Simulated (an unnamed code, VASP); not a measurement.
**Al2SbAsSe2 in two plane-wave programs**

Aim: how closely do two programs agree when they are given the same cell, functional and k mesh? Of the first pair: The structure shown is the start of the unnamed-code relaxation below; VASP solves that cell, so the two are compared at the walk's first step.

Method: plane waves, with VASP 6.6.1 beside it; PBE with D3(BJ), in the unnamed code.

## (1) The structure

The cell holds 6 atoms: 2 Al, 2 Se, 1 As and 1 Sb. Cell: a = 3.820 Å, b = 3.820 Å, c = 46.400 Å, α = 90.0°, β = 90.0°, γ = 120.0°. Vacuum lies along c.

## (2) the unnamed code: relaxation, PBE with D3(BJ)

The unnamed code runs on its PAW soft_1 files.

The two programs are compared at the cell with which this relaxation starts, whose forces are those of its first step.

Contents of input.yaml:

```yaml
crystal:
  lattice:
    - [3.82, 0.0, 0.0]
    - [-1.91, 3.3082170425, 0.0]
    - [0.0, 0.0, 46.4]
  atoms:
    - { symbol: Al, position: [0.3333333333, 0.6666666667, 0.4769396552] }
    - { symbol: Al, position: [0.3333333333, 0.6666666667, 0.4213362069] }
    - { symbol: Se, position: [0.6666666667, 0.3333333333, 0.5019396551] }
    - { symbol: Se, position: [0.6666666667, 0.3333333333, 0.3963362069] }
    - { symbol: As, position: [0.3333333333, 0.6666666667, 0.6036637931] }
    - { symbol: Sb, position: [0.0, 0.0, 0.5709051724] }
  periodic: [true, true, false]
kpoints:
  mp_grid: { grid: [6, 6, 1] }
hamiltonian:
  xc: pbe
  dispersion: d3bj
  pseudopotentials: { kind: paw, paw: { folder: soft_1 } }
scf:
  occupations: { method: fermi_dirac, width: 0.02 }
relax:
  f_tol: 0.01
  max_steps: 100
  cell: {}
```

On the command line:

```
dft run input.yaml --threads 4 --pin off --max-ram 17510MiB --backend cpu --events-out ev --progress --plain --runs-dir out
```

Numbers of over 12 decimals in the logs are rounded to 6 here.

What it wrote:

```text
Engine: dft, aarch64-unknown-linux-gnu
Pseudopotentials: kind: paw
Pseudopotential: Al, paw, valence charge 3, recommended cutoff 420 eV (normal), soft_1/Al.paw
Pseudopotential: Se, paw, valence charge 16, recommended cutoff 420 eV (normal), soft_1/Se.paw
Pseudopotential: As, paw, valence charge 15, recommended cutoff 420 eV (normal), soft_1/As.paw
Pseudopotential: Sb, paw, valence charge 15, recommended cutoff 420 eV (normal), soft_1/Sb.paw
Functional definition: PBE
  parameter kappa = 0.804
  parameter beta = 0.066725
  exchange = pbe_x(kappa = kappa, mu = beta*pi^2/3)
  correlation = pbe_c(beta = beta)
Crystal: 6 atoms, lattice volume = 586.375 Å³
Basis set: ecut = 420 eV, 11471 PW (Γ), exchange–correlation on 54×54×640 points (8 copies of the dense FFT grid, shifted against one another)
Bands: 41, of which v1, the nominal top of the filled ones, is band 34 counted from 1 (33 counted from 0)
Symmetry: 6 space group operations
Space group: P3m1 (ITA 156), of the structure as read, at distance tolerance 8.4e-5 Å
k-points: 7 of 36 (time reversal used)
Non-local potential: Al, projectors of the file, l = 0: 2, l = 1: 2, l = 2: 1
Non-local potential: Se, projectors of the file, l = 0: 2, l = 1: 2, l = 2: 3, l = 3: 1
Non-local potential: As, projectors of the file, l = 0: 2, l = 1: 2, l = 2: 3, l = 3: 1
Non-local potential: Sb, projectors of the file, l = 0: 2, l = 1: 2, l = 2: 2, l = 3: 1
PAW form: soft (Blöchl's): semilocal exchange-correlation on the pseudo side does not see the compensation charge
PAW one-centre angular grid: Al, 110 points (default); XC on 64 Gauss nodes
PAW one-centre angular grid: Se, 590 points (default); XC on 64 Gauss nodes
PAW one-centre angular grid: As, 590 points (default); XC on 64 Gauss nodes
PAW one-centre angular grid: Sb, 590 points (default); XC on 64 Gauss nodes
Initial wavefunctions: pseudopotential atomic-orbital guess
Functional: x = pbe(κ = 0.804, μ = 0.219515), c = pbe(β = 0.066725)
iter 1 solved again at ethr=2.98e-3 eV; its pass at ethr=3.10e-3 eV (dr2=2.03e0 eV) is discarded
SCF iter   1: F=—  HF=-23358.537784 eV  |F-HF|=—  |Δ(HF+E_count)|=         —  Δρ=1.55e-2  dr2=2.04e0  ethr=2.98e-3  ⟨swp⟩=1.0  Hψ=2026  notcnv=0
preconditioner: auto → Resta (q_TF=auto, 1.905 Å⁻¹)  ε∞=1.9  [insulator: Δε(μ)=1.131 eV  Ē_g=8.675 eV  σ=0.020 eV  W_gap=1.00  n_scr=46 (ndim 8)  ℏωp=8.1 eV  f_vac=0.707  D(μ)=0.00/eV (n_scr^D=0)  ε∞_Penn≈1.9  vacuum switching on, ρ_ref=5.5e-3 e/Å³]
SCF iter   2: F=—  HF=-23358.344800 eV  |F-HF|=—  |Δ(HF+E_count)|=   1.93e-1  Δρ=8.52e-3  dr2=2.43e0  ethr=2.98e-3  ⟨swp⟩=4.0  Hψ=723  notcnv=0  defer=12
preconditioner: auto → LDOS  [insulator: Δε(μ)=0.363 eV  Ē_g=8.519 eV  σ=0.020 eV  W_gap=0.56  n_scr=46 (ndim 8)  ℏωp=8.1 eV  f_vac=0.708  D(μ)=3.32/eV (n_scr^D=14)  ε∞_Penn≈1.9  β→1.0]
SCF iter   3: F=—  HF=-23358.155160 eV  |F-HF|=—  |Δ(HF+E_count)|=   1.90e-1  Δρ=3.16e-3  dr2=1.21e-1  ethr=2.98e-3  ⟨swp⟩=3.0  Hψ=516  notcnv=0  defer=14
SCF iter   4: F=—  HF=-23358.156521 eV  |F-HF|=—  |Δ(HF+E_count)|=   1.36e-3  Δρ=1.37e-3  dr2=9.90e-2  ethr=1.77e-4  ⟨swp⟩=4.9  Hψ=549  notcnv=0  defer=13
SCF iter   5: F=—  HF=-23358.146374 eV  |F-HF|=—  |Δ(HF+E_count)|=   1.01e-2  Δρ=6.39e-4  dr2=1.78e-2  ethr=1.46e-4  ⟨swp⟩=4.0  Hψ=470  notcnv=0  defer=13
SCF iter   6: F=—  HF=-23358.143853 eV  |F-HF|=—  |Δ(HF+E_count)|=   2.52e-3  Δρ=1.99e-4  dr2=1.65e-3  ethr=2.62e-5  ⟨swp⟩=3.1  Hψ=446  notcnv=0  defer=13
SCF iter   7: F=—  HF=-23358.143775 eV  |F-HF|=—  |Δ(HF+E_count)|=   7.80e-5  Δρ=1.09e-4  dr2=7.71e-4  ethr=2.42e-6  ⟨swp⟩=3.0  Hψ=374  notcnv=0  defer=13
SCF iter   8: F=—  HF=-23358.143729 eV  |F-HF|=—  |Δ(HF+E_count)|=   4.61e-5  Δρ=4.68e-5  dr2=9.68e-5  ethr=1.13e-6  ⟨swp⟩=2.9  Hψ=378  notcnv=0  defer=13
SCF iter   9: F=—  HF=-23358.143758 eV  |F-HF|=—  |Δ(HF+E_count)|=   2.95e-5  Δρ=1.72e-5  dr2=2.94e-6  ethr=1.42e-7  ⟨swp⟩=3.0  Hψ=419  notcnv=0  defer=13
SCF iter  10: F=—  HF=-23358.143759 eV  |F-HF|=—  |Δ(HF+E_count)|=   6.94e-7  Δρ=6.47e-6  dr2=3.22e-7  ethr=4.32e-9  ⟨swp⟩=3.1  Hψ=439  notcnv=0  defer=13
SCF iter  11: F=—  HF=-23358.143760 eV  |F-HF|=—  |Δ(HF+E_count)|=   6.68e-7  Δρ=2.25e-6  dr2=1.34e-7  ethr=1.47e-10  ⟨swp⟩=7.0  Hψ=1267  notcnv=0
SCF iter  12: F=-23358.143760 eV  HF=-23358.143760 eV  |F-HF|=7.96e-9  |Δ(HF+E_count)|=   6.37e-8  Δρ=7.80e-7  dr2=1.07e-8  ethr=1.47e-10  ⟨swp⟩=5.1  Hψ=935  notcnv=0
SCF 1 converged in 12 iterations: F = -23358.143760 eV  dr2 = 1.07e-8
  greatest PAW one-centre occupation: 1.000 electrons in one spin orbital (limit 2), on the Se atom at site 2 (counted from 0), in its partial waves of l = 2
[...]
Crystal: 6 atoms, lattice volume = 573.342 Å³
Basis set: ecut = 420 eV, 11243 PW (Γ), exchange–correlation on 54×54×640 points (8 copies of the dense FFT grid, shifted against one another)
iter 1 solved again at ethr=1.45e-6 eV; its pass at ethr=3.10e-3 eV (dr2=9.86e-4 eV) is discarded
SCF iter   1: F=—  HF=-23358.166396 eV  |F-HF|=—  |Δ(HF+E_count)|=         —  Δρ=4.93e-4  dr2=1.08e-3  ethr=1.45e-6  ⟨swp⟩=3.4  Hψ=1795  notcnv=0
preconditioner: auto → Resta (q_TF=auto, 1.912 Å⁻¹)  ε∞=1.9  [insulator: Δε(μ)=0.695 eV  Ē_g=8.619 eV  σ=0.020 eV  W_gap=1.00  n_scr=28 (ndim 8)  ℏωp=8.2 eV  f_vac=0.709  D(μ)=0.00/eV (n_scr^D=0)  ε∞_Penn≈1.9  vacuum switching on, ρ_ref=5.4e-3 e/Å³]
SCF iter   2: F=—  HF=-23358.166318 eV  |F-HF|=—  |Δ(HF+E_count)|=   7.77e-5  Δρ=2.42e-4  dr2=3.36e-4  ethr=1.45e-6  ⟨swp⟩=2.0  Hψ=377  notcnv=0
SCF iter   3: F=—  HF=-23358.166371 eV  |F-HF|=—  |Δ(HF+E_count)|=   5.33e-5  Δρ=1.56e-4  dr2=4.54e-4  ethr=4.94e-7  ⟨swp⟩=3.4  Hψ=452  notcnv=0
SCF iter   4: F=—  HF=-23358.166338 eV  |F-HF|=—  |Δ(HF+E_count)|=   3.34e-5  Δρ=4.27e-5  dr2=7.75e-5  ethr=4.94e-7  ⟨swp⟩=2.1  Hψ=316  notcnv=0
SCF iter   5: F=—  HF=-23358.166334 eV  |F-HF|=—  |Δ(HF+E_count)|=   4.51e-6  Δρ=2.30e-5  dr2=1.46e-5  ethr=1.14e-7  ⟨swp⟩=2.6  Hψ=367  notcnv=0
SCF iter   6: F=—  HF=-23358.166333 eV  |F-HF|=—  |Δ(HF+E_count)|=   8.40e-7  Δρ=1.04e-5  dr2=8.99e-7  ethr=2.15e-8  ⟨swp⟩=2.3  Hψ=360  notcnv=0
SCF iter   7: F=-23358.166333 eV  HF=-23358.166333 eV  |F-HF|=2.52e-8  |Δ(HF+E_count)|=   9.44e-8  Δρ=5.46e-6  dr2=9.61e-8  ethr=8.82e-10  ⟨swp⟩=6.6  Hψ=1093  notcnv=0
SCF 4 converged in 7 iterations: F = -23358.166333 eV  dr2 = 9.61e-8
relax step   4: F+E_penalty+E_count = -23358.16633281 eV  Δ(F+E_penalty+E_count) = -1.018e-3 eV  max|allowed force component| = 1.792e-2 eV/Å  Δτ_max = 0.0251 Å  P = -0.064 N/m  Ω = 573.342 Å³  energy of the carried Pulay correction = +3.544e-4 eV  fix = [c, alpha, beta]  reactions: c -0.000 N/m  (7 SCF iters, dr2 threshold 6.00e-7 eV, accepted)
[...]
relax step   5: F+E_penalty+E_count = -23358.16640435 eV  Δ(F+E_penalty+E_count) = -7.154e-5 eV  max|allowed force component| = 6.548e-3 eV/Å  Δτ_max = 0.0037 Å  P = +0.006 N/m  Ω = 572.918 Å³  energy of the carried Pulay correction = +3.660e-4 eV  fix = [c, alpha, beta]  reactions: c +0.000 N/m  (7 SCF iters, dr2 threshold 2.01e-8 eV, accepted)
[...]
relax step   6: F+E_penalty+E_count = -23358.16606367 eV  Δ(F+E_penalty+E_count) = +3.407e-4 eV  max|allowed force component| = 6.641e-3 eV/Å  Δτ_max = 0.0000 Å  P = +0.004 N/m  Ω = 572.918 Å³  fix = [c, alpha, beta]  reactions: c +0.000 N/m  stress off target by 3.67e-3 N/m on what of the cell is left free  SCF on the basis re-selected at this cell (its energy is not comparable with the rows above)  (8 SCF iters)
basis re-selected at this cell: Δ(F+E_penalty+E_count) = +3.407e-4 eV, ΔP = -0.002 N/m vs the last step (what re-selecting the basis moved, of the pressure what is left beyond the Pulay correction that the steps carried, after the strain that the cell walked since its last selection, with what the two solves' SCF thresholds leave and, on support functions, any second-order correction that the steps lacked; it is no m [...]
SCF converged after 8 iterations
Free energy (F): -23358.166064 eV
Harris-Foulkes:  -23358.166064 eV  (|F-HF|=4.73e-11)
Internal energy: -23358.166064 eV  (E = F + TS)
E sigma→0 (E₀):  -23358.166064 eV
Fermi energy:    -4.489550 eV
--- Per-component energies (eV) ---
  E_band       = -2086.509141
  E_kinetic    = 525.323827
  E_local      = -258443.921397  (includes V_loc(G=0)·N_el)
  E_nonlocal   = -692.120102
  E_hartree    = 128889.184193
  E_xc         = -413.765313
  E_vxc        = -401.934321  (∫ρ·V_xc dr)
  E_paw        = -11755.761502  (= ΣΔE_a)
  E_vpaw       = -852.224670  (= ΣTr[D̂ρ^β])
  E_aug_tail   = -0.000580  (compensation charges beyond the density's cutoff)
  E_ewald      = 118534.479561
  E_disp       = -1.584752  (pairwise vdW)
  E_smearing   = -0.000000  (= −TS)
  E_closure    = -0.000000  (closes the sum)
  Σ components = -23358.166064   (vs F -23358.166064, Δ=0.00e0)
--- Forces (eV/Å), atoms counted from 1 ---
  atom   1  Al     0.00000000     0.00000000    -0.00169311
  atom   2  Al     0.00000000     0.00000000     0.00190058
  atom   3  Se    -0.00000000    -0.00000000    -0.00026431
  atom   4  Se    -0.00000000    -0.00000000    -0.00091236
  atom   5  As    -0.00000000    -0.00000000     0.00664131
  atom   6  Sb     0.00000000     0.00000000    -0.00567189
  max |Σ_I F_I| component: 2.16e-7 eV/Å
--- 2D stress c σ (N/m, compression-positive) ---
        0.003669      -0.000000       0.000000
       -0.000000       0.003669       0.000000
        0.000000       0.000000       0.000000
  P = ½ c Tr σ = 0.0037 N/m
--- Relaxed structure (5 steps of the walk, 5 accepted, 1 SCFs on fresh bases) ---
  F+E_penalty+E_count = -23358.16606367 eV   max|allowed force component| = 6.641e-3 eV/Å   (the final SCF, on the basis selected at the relaxed cell)
  cell:  # Å, volume = 572.9176 Å³
    - [3.775911, -1.6316069223309972e-18, 0]
    - [-1.887956, 3.270035, 0]
    - [0, 0, 46.4]
  atoms:
    - { symbol: Al, position: [0.333333, 0.666667, 0.475818] }
    - { symbol: Al, position: [0.333333, 0.666667, 0.420584] }
    - { symbol: Se, position: [0.666667, 0.333333, 0.500667] }
    - { symbol: Se, position: [0.666667, 0.333333, 0.395732] }
    - { symbol: As, position: [0.333333, 0.666667, 0.605640] }
    - { symbol: Sb, position: [-1.61126164108705e-17, -3.392348130790114e-17, 0.572678] }
```

The job ended after 27 s (4 threads of Arm Neoverse V1, shared host; peak memory 1 GiB).

The column dr2 measures how far the density is from self-consistency, as an energy; F and HF (Harris–Foulkes) agree once it is small.

## (3) VASP: single point, PBE with D3(BJ), start cell, pair 1

The same cell, functional, mesh and smearing now go to VASP, with its own data sets.

Lines of VASP's logs that name or quote its potential files are left out.

Contents of INCAR:

```
SYSTEM = Al2SbAsSe2
PREC = Accurate
ENCUT = 400
EDIFF = 1E-06
NELM = 120
ISMEAR = -1
SIGMA = 0.02
LREAL = .FALSE.
ALGO = Normal
GGA = PE
IVDW = 12
NBANDS = 20
LORBIT = 11
LWAVE = .FALSE.
LCHARG = .FALSE.
ISIF = 2
LDIPOL = .TRUE.
IDIPOL = 3
DIPOL = 0.5 0.5 0.495
LVHAR = .TRUE.
LASPH = .TRUE.
GGA_COMPAT = .FALSE.
EFERMI = MIDGAP
NELMDL = -8
KPAR = 2
```

Contents of POSCAR:

```
Al2SbAsSe2
1.0
    3.8200000000      0.0000000000      0.0000000000
   -1.9100000000      3.3082170000      0.0000000000
    0.0000000000      0.0000000000     46.4000000000
Al Se As Sb
2 2 1 1
Direct
    0.3333333333      0.6666666667      0.4769396552
    0.3333333333      0.6666666667      0.4213362069
    0.6666666667      0.3333333333      0.5019396552
    0.6666666667      0.3333333333      0.3963362069
    0.3333333333      0.6666666667      0.6036637931
    0.0000000000      0.0000000000      0.5709051724
```

Contents of KPOINTS:

```
Automatic mesh
0
Gamma
6 6 1
0 0 0
```

PAW data sets: Al, Se, As and Sb (PBE family, release 64).

On the command line:

```
mpirun -np 2 vasp_std
```

What it wrote:

```text
[banner, memory and clock lines left out]
running    2 mpi-ranks, on    1 nodes
 distrk:  each k-point on    1 cores,    2 groups
 distr:  one band on    1 cores,    1 groups

 POSCAR found type information on POSCAR AlSeAsSb
 POSCAR found :  4 types and       6 ions
 LDA part: xc-table for (Slater+PW92), standard interpolation
 POSCAR, INCAR and KPOINTS ok, starting setup
 FFT: planning ... GRIDC
 FFT: planning ... GRID_SOFT
 FFT: planning ... GRID
 WAVECAR not read
 entering main loop
       N       E                     dE             d eps       ncg     rms          rms(c)
DAV:   1     0.183052421693E+03    0.18305E+03   -0.71051E+03   280   0.770E+02
DAV:   2     0.709962648176E+00   -0.18234E+03   -0.17539E+03   440   0.156E+02
DAV:   3    -0.251776304987E+02   -0.25888E+02   -0.25672E+02   320   0.668E+01
DAV:   4    -0.263418707188E+02   -0.11642E+01   -0.11614E+01   368   0.175E+01
DAV:   5    -0.263709447987E+02   -0.29074E-01   -0.29059E-01   388   0.254E+00
DAV:   6    -0.263718724245E+02   -0.92763E-03   -0.92760E-03   444   0.468E-01
DAV:   7    -0.263718881625E+02   -0.15738E-04   -0.15738E-04   444   0.526E-02
DAV:   8    -0.263718882778E+02   -0.11528E-06   -0.11513E-06   396   0.513E-03    0.621E+00
DAV:   9    -0.260468983399E+02    0.32499E+00   -0.77325E-01   320   0.361E+00    0.393E+00
DAV:  10    -0.259829625413E+02    0.63936E-01   -0.46310E-01   328   0.341E+00    0.681E-01
DAV:  11    -0.259777680298E+02    0.51945E-02   -0.74041E-02   328   0.155E+00    0.319E-01
DAV:  12    -0.259777499075E+02    0.18122E-04   -0.14019E-02   364   0.570E-01    0.149E-01
DAV:  13    -0.259776221431E+02    0.12776E-03   -0.22843E-03   348   0.265E-01    0.700E-02
DAV:  14    -0.259776348812E+02   -0.12738E-04   -0.95267E-04   336   0.162E-01    0.351E-02
[...]
DAV:  18    -0.259778146463E+02   -0.76282E-04   -0.12986E-05   356   0.146E-02    0.403E-03
DAV:  19    -0.259778611889E+02   -0.46543E-04   -0.49539E-06   348   0.859E-03    0.325E-03
DAV:  20    -0.259778934521E+02   -0.32263E-04   -0.21786E-06   324   0.503E-03    0.218E-03
DAV:  21    -0.259779166652E+02   -0.23213E-04   -0.20140E-06   304   0.402E-03    0.112E-03
DAV:  22    -0.259779388308E+02   -0.22166E-04   -0.50413E-07   276   0.216E-03    0.580E-04
DAV:  23    -0.259779468368E+02   -0.80059E-05   -0.97272E-08   236   0.988E-04    0.440E-04
DAV:  24    -0.259779570204E+02   -0.10184E-04   -0.26944E-07   244   0.128E-03    0.407E-04
DAV:  25    -0.259779577902E+02   -0.76977E-06   -0.15454E-08   204   0.497E-04
   1 F= -.27542900E+02 E0= -.27542900E+02  d E =-.973924E-10
```

OUTCAR, selected parts (step 3):

```text
ion  position               nearest neighbor table
   1  0.333  0.667  0.477-   3 2.49   3 2.49   3 2.49   2 2.58
   2  0.333  0.667  0.421-   4 2.49   4 2.49   4 2.49   1 2.58
   3  0.667  0.333  0.502-   1 2.49   1 2.49   1 2.49
   4  0.667  0.333  0.396-   2 2.49   2 2.49   2 2.49
   5  0.333  0.667  0.604-   6 2.68   6 2.68   6 2.68
   6  0.000  0.000  0.571-   5 2.68   5 2.68   5 2.68

  LATTYP: Found a hexagonal cell.
 ALAT       =     3.8200000000
 C/A-ratio  =    12.1465968586

 Subroutine GETGRP returns: Found  6 space group operations
 (whereof  6 operations were pure point group operations)

The static configuration has the point symmetry C_3v.

 Found      7 irreducible k-points:

   k-points           NKPTS =      7   k-points in BZ     NKDIM =      7   number of bands    NBANDS=     20

   dimension x,y,z NGX =    28 NGY =   28 NGZ =  320
   dimension x,y,z NGXF=    56 NGYF=   56 NGZF=  640

   ENCUT  =  400.0 eV  29.40 Ry    5.42 a.u.   6.23  6.23 75.67*2*pi/ulx,y,z

   NELECT =      28.0000    total number of electrons

 k-points in reciprocal lattice and weights: Automatic mesh
   0.00000000  0.00000000  0.00000000       0.028
   0.16666667  0.00000000  0.00000000       0.167
   0.33333333  0.00000000  0.00000000       0.167
   0.50000000  0.00000000  0.00000000       0.083
   0.16666667  0.16666667  0.00000000       0.167
   0.33333333  0.16666667  0.00000000       0.333
   0.33333333  0.33333333  0.00000000       0.056

 dipolmoment           0.000000      0.000000      0.032685 electrons x Angstroem

 average (electrostatic) potential at core
       1 -83.5325       2 -83.5257       3 -61.1280       4 -61.0704       5 -56.6811
       6 -94.8393

 E-fermi :  -2.1002

 k-point     1 :       0.0000    0.0000    0.0000
  band No.  band energies     occupation
    ...
     10      -4.4244      2.00000
     11      -4.0286      2.00000
     12      -2.7237      2.00000
     13      -2.5191      2.00000
     14      -2.5191      2.00000
     15      -1.0620      0.00000
     16      -0.4734      0.00000
     17      -0.2619      0.00000
     18       0.7760      0.00000
     19       0.7760      0.00000
    ...

 k-point     2 :       0.1667    0.0000    0.0000
  band No.  band energies     occupation
    ...
     10      -4.7363      2.00000
     11      -4.5046      2.00000
     12      -3.7549      2.00000
     13      -3.1123      2.00000
     14      -2.6787      2.00000
     15      -0.4575      0.00000
     16      -0.1167      0.00000
     17       0.1404      0.00000
     18       1.1434      0.00000
     19       1.2632      0.00000
    ...

 k-point     3 :       0.3333    0.0000    0.0000
  band No.  band energies     occupation
    ...
     10      -5.3785      2.00000
     11      -5.2413      2.00000
     12      -4.0371      2.00000
     13      -3.9158      2.00000
     14      -3.2697      2.00000
     15      -1.4337      0.00000
     16      -0.8688      0.00000
     17      -0.2944      0.00000
     18       0.5703      0.00000
     19       0.9644      0.00000
    ...

 Edisp (eV)   -1.56494

  Total      -1.48369    -1.48369    -0.64927     0.00000    -0.00000     0.00000
  in kB      -4.05394    -4.05394    -1.77404     0.00000    -0.00000     0.00000
  external pressure =       -3.29 kB  Pullay stress =        0.00 kB

  energy-cutoff  :      400.00
  volume of cell :      586.37
      direct lattice vectors                 reciprocal lattice vectors
     3.820000000  0.000000000  0.000000000     0.261780105  0.151138816  0.000000000
    -1.910000000  3.308217000  0.000000000     0.000000000  0.302277632  0.000000000
     0.000000000  0.000000000 46.400000000     0.000000000  0.000000000  0.021551724

 POSITION                                       TOTAL-FORCE (eV/Angst)
 -----------------------------------------------------------------------------------
     -0.00000      2.20548     22.13000         0.000000     -0.000000      0.075177
     -0.00000      2.20548     19.55000        -0.000000     -0.000000     -0.086190
      1.91000      1.10274     23.29000         0.000000     -0.000000     -0.215806
      1.91000      1.10274     18.39000        -0.000000      0.000000      0.199987
     -0.00000      2.20548     28.01000         0.000000     -0.000000      0.021715
      0.00000      0.00000     26.49000         0.000000     -0.000000      0.005117
 -----------------------------------------------------------------------------------
    total drift:                               -0.000000      0.000000     -0.000362

  FREE ENERGIE OF THE ION-ELECTRON SYSTEM (eV)
  ---------------------------------------------------
  free  energy   TOTEN  =       -27.5429001695 eV

  energy  without entropy=      -27.5429001694  energy(sigma->0) =      -27.54290017

 vacuum level on the upper side and lower side of the slab         2.712         2.244

 total charge
# of ion       s       p       d       tot
------------------------------------------
    1        0.416   0.337   0.000   0.754
    2        0.415   0.336   0.000   0.751
    3        1.461   2.395   0.028   3.884
    4        1.457   2.401   0.025   3.884
    5        1.294   1.394   0.031   2.719
    6        1.211   1.161   0.038   2.410
--------------------------------------------------
tot          6.254   8.026   0.123  14.402

[... 3 further parts left out ...]
```

(Part 1 of 2 ends here.)

[Lines on the potential files, build, host, timing and source positions are cut from VASP's logs without a mark.]

[Logs are printed without paths, hosts, clocks, repeated set-up lines and the standing remarks that a program may print on its own settings, such as how far it seeks lower states.]

[Hosts, paths, dates, database ids (printed as entryN), source tags and the programs' standing remarks are cut or masked in the printed files.]

[VASP runs that did not converge can be left out without a line of their own.]
